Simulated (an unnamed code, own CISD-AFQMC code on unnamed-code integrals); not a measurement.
H2Al2F, SMILES `[F][Al-][AlH2]` (triplet; the order of the spin states depends on the level) (charge -1, multiplicity 3). This triplet lies 0.23 eV above the relaxed singlet at the level frozen-core CCSD(T)/aug-cc-pVTZ // PBE0-D3(BJ)/def2-TZVPD (unnamed code); other levels give the other order.

Cartesian coordinates (Å):
```xyz
5

F      2.8209     0.5151    -0.0242
Al     1.5722    -0.6356     0.1299
Al    -0.8812    -0.0487    -0.0097
H     -1.5491     1.4124    -0.2470
H     -1.9628    -1.2432     0.1510
```
Charge -1, spin multiplicity 3.

Frozen-core correlation energies in aug-cc-pVDZ at a geometry from PBE0-D3(BJ)/def2-TZVPD, on an HF energy of -584.51527 Ha (<S^2> = 2.02). Wave-function levels are from the unnamed code, the walk from an own CISD-AFQMC code on the unnamed code integrals (time step 0.005/Ha, trial state from CCSD amplitudes, largest double 0.04).

```json
[
 {"level": "MP2", "correlation energy (mHa)": "-333.6"},
 {"level": "CCSD", "correlation energy (mHa)": "-365.1"},
 {"level": "CCSD(T)", "correlation energy (mHa)": "-375.4"}
]
```

### Question
What correlation energy does phaseless AFQMC give, and where does it lie among these levels?

### Answer
-376.6 ± 0.3 mHa (one standard error). AFQMC minus each level: MP2 -43.0 mHa, CCSD -11.5 mHa, CCSD(T) -1.2 mHa.
